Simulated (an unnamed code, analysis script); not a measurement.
# Integrating the holding field of a free-standing triangular Ti monolayer, spacing 3.288 Å

For a free-standing triangular Ti monolayer, spacing 3.288 Å, rebuild E(M) from the holding fields alone, and find where a free run should settle.

Method: PBEsol, PAW set soft_1 (files made for PBE), in the unnamed code.

## (1) Starting point

The cell holds 1 atom: 1 Ti. Its edges and angles: a = 3.288 Å, b = 3.288 Å, c = 14.000 Å, α = 90.0°, β = 90.0°, γ = 120.0°. An idealised lattice of chosen spacing, in vacuum. Vacuum lies along c.

## (2) One of the runs

File input.yaml:

```yaml
crystal:
  lattice:
    - [3.288, 0.0, 0.0]
    - [-1.644, 2.847492, 0.0]
    - [0.0, 0.0, 14.0]
  atoms:
    - { symbol: Ti, position: [0.0, 0.0, 0.5], spin: 0.278 }
magnetization:
  spin_polarized: true
  initial_magnetization: 0.278
  spin_locking: { lock_magnetization: hard }
kpoints:
  mp_grid: { grid: [19, 19, 1] }
hamiltonian:
  xc: pbesol
  pseudopotentials: { kind: paw, paw: { folder: soft_1 }, xc_functional: pbe }
scf:
  occupations: { method: fermi_dirac, width: 0.1 }
  max_iter: 120
  convergence: { dr2_threshold: 1.0e-08 }
  lower_state_search: "off"
basis:
  ecutwfc: 420.0
```

On the command line:

```console
$ dft run input.yaml --threads 1 --pin off --max-ram 2560MiB --backend cpu --events-out ev --progress --plain --runs-dir out
```

Numbers of over 12 decimals in the logs are rounded to 6 here.

What it wrote:

```text
Engine: dft, aarch64-unknown-linux-gnu
Pseudopotentials: kind: paw
Pseudopotential: Ti, paw, valence charge 12, recommended cutoff 420 eV (normal), soft_1/Ti.paw
Functional definition: PBEsol
  exchange = pbesol_x
  correlation = pbesol_c
Crystal: 1 atoms, lattice volume = 131.076 Å³
Basis set: ecut = 420 eV, 2627 PW (Γ)
[...]
E_nonlocal   = 63.249187
  E_hartree    = 1613.499788
  E_xc         = -110.381527
  E_vxc        = -138.479086  (∫ρ·V_xc dr)
  E_paw        = -1017.223655  (= ΣΔE_a)
  E_vpaw       = -173.199426  (= ΣTr[D̂ρ^β])
  E_aug_tail   = -0.000080  (compensation charges beyond the density's cutoff)
  E_ewald      = 294.899543
  E_core_change = 0.139385  (= ΣΔE_core)
  E_smearing   = -0.183316  (= −TS)
  E_closure    = -0.000000  (closes the sum)
  Σ components = -2470.848983   (vs F -2470.848983, Δ=0.00e0)
[key lines of the parts left out:]
SCF converged after 13 iterations
Magnetization: 0.2780 μB (6.1390 up, 5.8610 down)
Free energy (F): -2470.848983 eV
Fermi energy:    -1.384673 (↑ -1.418493, ↓ -1.350853) eV
```

Run time: 6.7 s. Hardware: 1 thread of Arm Neoverse V2, shared host; peak memory 0.42 GiB.

## (3) The table

The runs differ in the fixed total moment M alone. Energies count from a run without spin. The field is B = (E_F↑ − E_F↓)/2μB.

| M (μB a cell) | E (meV a cell) | B (T) |
| --- | --- | --- |
| 0.278 | -4.71 | -584 |
| 0.556 | -18.77 | -1161 |
| 0.833 | -41.92 | -1723 |
| 1.111 | -74.03 | -2262 |
| 1.389 | -114.42 | -2745 |
| 1.667 | ? | -3098 |
| 1.944 | -212.06 | -3080 |
| 2.222 | -253.90 | -1785 |
| 2.5 | -265.70 | 186 |

Wanted: E at M = 1.667 μB.

## (4) The relation

Moving δN electrons from the down to the up channel costs (E_F↑ − E_F↓) δN and raises M by 2 μB δN, so dE/dM = (E_F↑ − E_F↓)/2μB = B, and one tesla is 0.05788 meV per μB. Between neighbours the trapezoid rule gives ΔE ≈ ½ (B₁ + B₂) ΔM × 0.05788:

| from M | to M | ΔE by the rule (meV) | ΔE of the runs (meV) |
| --- | --- | --- | --- |
| 0.278 | 0.556 | -14.05 | -14.06 |
| 0.556 | 0.833 | -23.13 | -23.15 |
| 0.833 | 1.111 | -32.07 | -32.11 |
| 1.111 | 1.389 | -40.29 | -40.39 |
| 1.389 | 1.667 | -47.02 | ? |
| 1.667 | 1.944 | -49.53 | ? |
| 1.944 | 2.222 | -39.14 | -41.83 |
| 2.222 | 2.5 | -12.87 | -11.80 |

So E(1.667) ≈ -114.42 + ½ × (-2745 + -3098) × 0.278 × 0.05788 = -161.4 meV.

## (5) Where the field vanishes

B changes sign from negative to positive between 2.222 and 2.5 μB, a minimum of E. Linear interpolation puts B = 0 at M = 2.222 + 1785 × 0.278 / 1971 = 2.47 μB.

## (6) Results

| Property | Result |
| --- | --- |
| predicted energy | -161 meV |
| computed energy | -162 meV |
| moment at B = 0, by hand and by a free run | 2.47 and 2.47 μB |

In words: The rule predicts -161.4 meV, and the run gave -161.7 meV; the trapezoid rule takes B as linear between the points. A free run settled at 2.47 μB, against 2.47 μB by hand. Only parallel starts were used; spin–orbit coupling and spin fluctuations are left out. Energies are free energies at a smearing of 0.1 eV, and with partly filled levels differences shift, at times strongly, as the smearing goes to zero. The cell was taken as built, with atoms unrelaxed. In doubt: the program's search for lower states was switched off, so a lower magnetic state than those reached may exist.

[Logs and program files are shortened in this print: banners, set-up blocks, solver, clock and traceback lines can be left out without a mark of their own.]

[Logs are printed without paths, hosts, clocks, repeated set-up lines and the standing remarks that a program may print on its own settings, such as how far it seeks lower states.]

[Hosts, paths, dates, database ids (printed as entryN), source tags and the programs' standing remarks are cut or masked in the printed files.]
